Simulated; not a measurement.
Breaking a bond: N2, singlet.

NEVPT2 = SC NEVPT2 on CASSCF(10,8)/aug-cc-pVTZ, frozen core run with an electronic-structure code; NEVPT4(SD) = FIC NEVPT4(SD) on CASSCF(10,8)/aug-cc-pVTZ, frozen core; UCCSD(T) = CCSD(T) on UHF/aug-cc-pVTZ, frozen core; MRCISD+Q = unnamed code with FIC MRCISD+Q on CASSCF(10,8)/aug-cc-pVTZ, frozen core.

Cost and agreement with MRCISD+Q over the 22 points of the scan, with MRCISD+Q as yardstick. Costs are rough ratios of core time on shared cores, each with its mean field (Kohn-Sham runs search longer for lower solutions than correlated ones do); the miss is the largest difference from MRCISD+Q of the curve after the mean shift, in kcal/mol.

Task: Which is the cheapest of these levels that stays within 0.56 kcal/mol of MRCISD+Q?

Result: NEVPT4(SD).

| level | relative cost | largest difference |
|---|---|---|
| NEVPT2 | 1 | 0.8 |
| NEVPT4(SD) | 2 | 0.3 |
| UCCSD(T) | 2 | 10.5 |

Costs within a factor of two of each other count as equal.

The unrestricted solution behind UCCSD(T) changes between 1.20 and 1.28 Å and between 1.46 and 1.64 Å, which can leave a kink. The unrestricted determinant behind UCCSD(T) is spin-contaminated at 1.15 to 4.41 Å (<S²> up to 3.0, against 0.00 for a pure singlet).
